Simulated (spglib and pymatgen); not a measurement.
Space group Pnma (No. 62); a = 7.045 Å, b = 4.420 Å, c = 8.026 Å, α = 90.00°, β = 90.00°, γ = 90.00°

| atom | site | symmetry | x | y | z |
|---|---|---|---|---|---|
| Ce | 4c | .m. | 0.0334 | 0.2500 | 0.3048 |
| Zn | 4c | .m. | 0.1520 | 0.2500 | 0.9310 |
| Pd | 4c | .m. | 0.2321 | 0.7500 | 0.1071 |

In the conventional cell, repeated periodically, the Zn atom at (0.1520, 0.2500, 0.9310) of the first cell is replaced by Sc; no atom relaxes.

### Question
Give the symmetry of the changed crystal and its independent sites.

### Answer
Monoclinic, point group m (order 2, from 8), Pearson symbol mP12. (No energy is implied.) Sites in one of the equivalent settings:

Space group Pm (No. 6); a = 7.045 Å, b = 4.420 Å, c = 8.026 Å, α = β = γ = 90.00°

```json
[
 {"atom": "Ce", "site": "1a", "symmetry": "m", "x": "0.5334", "y": "0.0000", "z": "0.1952"},
 {"atom": "Ce", "site": "1b", "symmetry": "m", "x": "0.4666", "y": "0.5000", "z": "0.8048"},
 {"atom": "Ce", "site": "1b", "symmetry": "m", "x": "0.9666", "y": "0.5000", "z": "0.6952"},
 {"atom": "Ce", "site": "1a", "symmetry": "m", "x": "0.0334", "y": "0.0000", "z": "0.3048"},
 {"atom": "Sc", "site": "1a", "symmetry": "m", "x": "0.1520", "y": "0.0000", "z": "0.9310"},
 {"atom": "Zn", "site": "1b", "symmetry": "m", "x": "0.8480", "y": "0.5000", "z": "0.0690"},
 {"atom": "Zn", "site": "1b", "symmetry": "m", "x": "0.3480", "y": "0.5000", "z": "0.4310"},
 {"atom": "Zn", "site": "1a", "symmetry": "m", "x": "0.6520", "y": "0.0000", "z": "0.5690"},
 {"atom": "Pd", "site": "1b", "symmetry": "m", "x": "0.7321", "y": "0.5000", "z": "0.3929"},
 {"atom": "Pd", "site": "1a", "symmetry": "m", "x": "0.2679", "y": "0.0000", "z": "0.6071"},
 {"atom": "Pd", "site": "1a", "symmetry": "m", "x": "0.7679", "y": "0.0000", "z": "0.8929"},
 {"atom": "Pd", "site": "1b", "symmetry": "m", "x": "0.2321", "y": "0.5000", "z": "0.1071"}
]
```

The structure is the DFT-relaxed one (GGA, GGA+U or r2SCAN) of Materials Project entry mp-13381. By spglib and pymatgen, symprec 0.01 Å.
